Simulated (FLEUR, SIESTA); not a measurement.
A SIESTA input for a self-consistent single point of InAs (P1, 2 atoms in the cell) (DFT, GGA PBE, numerical atomic orbitals DZP, PseudoDojo PBE standard norm-conserving potentials (rewritten from UPF to PSML)):

```
# files in the folder: In.psml As.psml (PseudoDojo PBE standard)
SystemName  InAs
SystemLabel inas

NumberOfAtoms                2
NumberOfSpecies              2
%block ChemicalSpeciesLabel
  1 49 In
  2 33 As
%endblock ChemicalSpeciesLabel
LatticeConstant              1.0 Ang
%block LatticeVectors
     0.000000000    3.053560000    3.053560000
     3.053560000    0.000000000    3.053560000
     3.053560000    3.053560000    0.000000000
%endblock LatticeVectors
AtomicCoordinatesFormat      ScaledCartesian
%block AtomicCoordinatesAndAtomicSpecies
     4.591033567    4.579967466    4.602881380  1
    -0.010693567    0.000372534   -0.022541380  2
%endblock AtomicCoordinatesAndAtomicSpecies

XC.functional                GGA
XC.authors                   PBE
PAO.BasisSize                DZP
PAO.EnergyShift              0.01 Ry
MeshCutoff                   350 Ry
%block kgrid.MonkhorstPack
    6   0   0  0.0
    0   6   0  0.0
    0   0   6  0.0
%endblock kgrid.MonkhorstPack
OccupationFunction           MP
OccupationMPOrder            0
ElectronicTemperature        1160.45 K

MaxSCFIterations             150
SCF.Mixer.Method             Pulay
SCF.Mixer.Weight             0.1
SCF.Mixer.History            8
SCF.DM.Tolerance             1.0E-05
Diag.ParallelOverK           true
WriteForces                  true
Charge.Mulliken              end
```

Q: Give the FLEUR input for the same structure, mesh, smearing and functional.

A: This is the input that was run; spellings and numerical settings could be chosen otherwise.

Input of the input generator:

```
scf InAs
&input film=f /
-0.0000000000 5.7703921051 5.7703921051
5.7703921051 -0.0000000000 5.7703921051
5.7703921051 5.7703921051 -0.0000000000
1.0
1.0 1.0 1.0

2
49 0.7518790000 0.7555030000 0.7479990000
33 -0.0018790000 -0.0055030000 0.0020010000

&comp jspins=1 /
&kpt div1=6 div2=6 div3=6 gamma=t /
&end /
```

```xml
<?xml version="1.0" encoding="UTF-8" standalone="no"?>
<fleurInput fleurInputVersion="0.39">
   <comment>
      scf InAs                                                                                            
   </comment>
   <calculationSetup>
      <cutoffs Kmax="4.5" Gmax="15.8" GmaxXC="15.8" numbands="0"/>
      <scfLoop itmax="100" minDistance="0.00001" maxIterBroyd="40" imix="Anderson" alpha="0.05" precondParam="0.0" spinf="2.0"/>
      <coreElectrons ctail="T" frcor="F" kcrel="0" coretail_lmax="0"/>
      <xcFunctional name="pbe" relativisticCorrections="F"/>
      <magnetism jspins="1"/>
      <soc l_soc="F" theta="0.0" phi="0.0" spav="F"/>
      <expertModes spex="0" secvar="F"/>
      <geometryOptimization l_f="T" forcealpha="1.0" forcemix="BFGS" epsdisp="0.00001" epsforce="0.00001"/>
      <ldaU l_linMix="F" mixParam="0.05" spinf="1.0"/>
   </calculationSetup>
   <cell>
      <bzIntegration valenceElectrons="28.0" mode="gauss" fermiSmearingEnergy="0.00367493">
         <kPointListSelection listName="default-1"/>
         <!-- k-points included here -->
         <xi:include xmlns:xi="http://www.w3.org/2001/XInclude" href="kpts.xml"> </xi:include>
      </bzIntegration>
      <!-- symmetry operations included here -->
      <xi:include xmlns:xi="http://www.w3.org/2001/XInclude" href="sym.xml"> </xi:include>
      <bulkLattice scale="1.0">
         <bravaisMatrix>
            <row-1>    0.0000000000000000     5.7703921051000000     5.7703921051000000</row-1>
            <row-2>    5.7703921051000000     0.0000000000000000     5.7703921051000000</row-2>
            <row-3>    5.7703921051000000     5.7703921051000000     0.0000000000000000</row-3>
         </bravaisMatrix>
      </bulkLattice>
   </cell>
   <atomSpecies>
      <species name="Indium (In)" element="In" atomicNumber="49">
         <mtSphere radius="2.25" gridPoints="793" logIncrement="0.016"/>
         <atomicCutoffs lmax="10" lnonsphr="8"/>
         <electronConfig flipSpins="F">
            <coreConfig>(1s1/2) (2s1/2) (2p1/2) (2p3/2) (3s1/2) (3p1/2) (3p3/2) (4s1/2) (3d3/2) (3d5/2) (4p1/2) (4p3/2)</coreConfig>
            <valenceConfig>(5s1/2) (4d3/2) (4d5/2) (5p1/2) (5p3/2)</valenceConfig>
            <stateOccupation state="(5p1/2)" spinUp="0.1666666666667" spinDown="0.1666666666667"/>
            <stateOccupation state="(5p3/2)" spinUp="0.3333333333333" spinDown="0.3333333333333"/>
         </electronConfig>
         <energyParameters s="5" p="5" d="5" f="4"/>
         <lo type="SCLO" l="2" n="4" eDeriv="0"/>
      </species>
      <species name="Arsenic (As)" element="As" atomicNumber="33">
         <mtSphere radius="2.25" gridPoints="793" logIncrement="0.016"/>
         <atomicCutoffs lmax="10" lnonsphr="8"/>
         <electronConfig flipSpins="F">
            <coreConfig>(1s1/2) (2s1/2) (2p1/2) (2p3/2) (3s1/2) (3p1/2) (3p3/2)</coreConfig>
            <valenceConfig>(4s1/2) (3d3/2) (3d5/2) (4p1/2) (4p3/2)</valenceConfig>
            <stateOccupation state="(4p1/2)" spinUp="0.5" spinDown="0.5"/>
            <stateOccupation state="(4p3/2)" spinUp="1.0" spinDown="1.0"/>
         </electronConfig>
         <energyParameters s="4" p="4" d="3" f="4"/>
         <lo type="HELO" l="2" n="4" eDeriv="0"/>
      </species>
   </atomSpecies>
   <atomGroups>
      <atomGroup species="Indium (In)">
         <relPos label="                   1">-.2481210000 -.2444970000 -.2520010000</relPos>
         <force calculate="T" relaxXYZ="TTT"/>
      </atomGroup>
      <atomGroup species="Arsenic (As)">
         <relPos label="                   2">-.0018790000 -.0055030000 .0020010000</relPos>
         <force calculate="T" relaxXYZ="TTT"/>
      </atomGroup>
   </atomGroups>
   <output dos="F" band="F" slice="F">
      <checks vchk="F" cdinf="F"/>
      <bandDOS minEnergy="-.5*Htr" maxEnergy="0.5*Htr" sigma="0.015" storeEVData="T"/>
      <vacuumDOS vacdos="F" integ="F" star="F" nstars="0" locx1="0.0" locy1="0.0" locx2="0.0" locy2="0.0" nstm="0" tworkf="0.0"/>
      <unfoldingBand unfoldBand="F" supercellX="1" supercellY="1" supercellZ="1"/>
      <plotting iplot="0" polar="F">
         <plot TwoD="T" vec1="  1.0  0.0  0.0" vec2="  0.0  1.0  0.0" vec3="  0.0  0.0  1.0" zero="  0.0  0.0  0.0" file="plot"/>
      </plotting>
      <chargeDensitySlicing numkpt="0" minEigenval="0.0" maxEigenval="0.0" nnne="0" pallst="F"/>
      <specialOutput eonly="F"/>
      <magneticCircularDichroism mcd="F" energyLo="-10.0" energyUp="0.0"/>
   </output>
  <!-- We include the file relax.xml here to enable relaxations (see documentation) -->
  <xi:include xmlns:xi="http://www.w3.org/2001/XInclude" href="relax.xml"> <xi:fallback/> </xi:include>
</fleurInput>
```

Basis settings and potentials, where a program has them, do not carry over. This input uses DFT, PBE, all-electron FLAPW (FLEUR), scalar-relativistic valence.

The starting cell comes from a database of computed structures (which also holds hypothetical and non-ambient phases and stackings), without a prior relaxation at this level. Its atoms were displaced at random from the sites of space group no. 216.
